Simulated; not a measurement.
# Quick settings and what they miss: CaSe (Fm-3m, 2 atoms in the cell)

Self-consistent single point.

```xyz
2
Lattice="0.0000 3.0335 3.0335 3.0335 0.0000 3.0335 3.0335 3.0335 0.0000" Properties=species:S:1:pos:R:3 pbc="T T T"
Ca     0.0000     0.0000     0.0000
Se     3.0335     3.0335     3.0335
```

Level of theory: PBE, harder PAW files (source: dft) (plane waves).

Base settings: basis.ecutwfc = 580 eV; kpoints.mp_grid.grid = 9 9 9; hamiltonian.xc = pbe; hamiltonian.pseudopotentials = {kind: paw, source: dft}; scf.occupations.method = gaussian; scf.occupations.width = 0.01 eV.

Tight run (finer mesh or higher cutoff; not a proven limit): basis.ecutwfc: 580 eV → 810 eV; kpoints.mp_grid.grid: 9 9 9 → 13 13 13; scf.convergence.dr2_threshold: default (1e-07 eV) → 1e-09 eV. It gave top of the valence band (on the code's own zero) 6.59 eV; gap on the k-point mesh 2.21 eV; pressure -2.33 GPa.

Quick runs, as changes from the base:
- A: the base itself
- B: basis.ecutwfc: 580 eV → 290 eV; kpoints.mp_grid.grid: 9 9 9 → 4 4 4; scf.occupations.method: gaussian → cold; scf.occupations.width: 0.01 eV → 0.2 eV
- C: basis.ecutwfc: 580 eV → 350 eV; kpoints.mp_grid.grid: 9 9 9 → 6 6 6; scf.occupations.method: gaussian → cold; scf.occupations.width: 0.01 eV → 0.136 eV; scf.convergence.dr2_threshold: default (1e-07 eV) → 0.001 eV
- D: basis.ecutwfc: 580 eV → 405 eV; kpoints.mp_grid.grid: 9 9 9 → 8 8 8
- E: basis.ecutwfc: 580 eV → 350 eV; kpoints.mp_grid.grid: 9 9 9 → 1 1 1; hamiltonian.xc: pbe → lda; scf.occupations.method: gaussian → fermi_dirac; scf.occupations.width: 0.01 eV → 0.272 eV [LDA (PW92)]
- F: basis.ecutwfc: 580 eV → 290 eV; kpoints.mp_grid.grid: 9 9 9 → 8 8 8; hamiltonian.xc: pbe → lda; scf.convergence.dr2_threshold: default (1e-07 eV) → 0.001 eV [LDA (PW92)]
- G: kpoints.mp_grid.grid: 9 9 9 → 3 3 3; hamiltonian.xc: pbe → b3lyp [B3LYP]
- H: kpoints.mp_grid.grid: 9 9 9 → 2 2 2; hamiltonian.xc: pbe → hse06 [HSE06]

Energies are extrapolated to zero smearing width, which holds to low order in the width alone.

A dash: no comparable value (another energy zero, no clean gap, a pressure under a loose threshold, a run under 30 s, or a hybrid, whose work the count leaves out).

Gaps are read on each run's own mesh, which may miss the band edges.

† marks runs with another functional, U, potentials or spin treatment: their distance from the tight run is not a convergence error alone.

The count of work is k-points × plane waves × bands × iterations; it is no time. 

Pressures in the table are the program's without its Pulay estimate, at a fixed set of plane waves; the tight run's value above holds the estimate.

The starting cell comes from a database of computed structures (which also holds hypothetical and non-ambient phases and stackings), without a prior relaxation at this level. Its lattice was rescaled by a random factor within 2.5 % of one.

```csv
run,energy less tight (meV/atom),pressure less tight (GPa),gap on the mesh less tight (eV),count of work / tight
A,0.2,0.00,0.018,0.23
B,3280.3,-89.91,0.096,0.016
C,653.4,-25.31,-0.018,0.029
D,116.8,-6.22,-0.010,0.099
E†,–,8.42,–,0.0034
F†,–,-92.47,-0.046,0.036
G†,–,1.28,1.733,–
H†,–,2.00,0.903,–
```

Among the runs at the tight run's level, the energy misses run from 0.2 to 3280.3 meV/atom.

Keys are those of the program.
